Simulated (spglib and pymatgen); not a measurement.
# RbFeI$_{4}$ in P2₁/c

Space group P2₁/c (No. 14); a = 7.358 Å, b = 18.215 Å, c = 8.345 Å, α = 90.00°, β = 107.58°, γ = 90.00°

| atom | site | symmetry | x | y | z |
|---|---|---|---|---|---|
| Rb | 4e | 1 | 0.1861 | 0.1282 | 0.2956 |
| Fe | 4e | 1 | 0.1824 | 0.8717 | 0.2975 |
| I | 4e | 1 | 0.6363 | 0.2520 | 0.1492 |
| I | 4e | 1 | 0.2703 | 0.5532 | 0.0705 |
| I | 4e | 1 | 0.2649 | 0.9472 | 0.0721 |
| I | 4e | 1 | 0.1756 | 0.3418 | 0.2935 |

Question: Decompose the zone-centre vibrations into irreducible representations and say which are IR or Raman active.

Answer: Point group 2/m, 24 atoms in the primitive cell, 72 modes. Γ = 18Ag + 18Bg + 18Au + 18Bu. Acoustic: Au + 2Bu. IR active: 17Au + 16Bu. Raman active: 18Ag + 18Bg. Silent: none. (Labels as in phonopy's character tables, standard setting.)

Structure: Materials Project mp-1209403, relaxed with DFT. By spglib and pymatgen, symprec 0.01 Å.
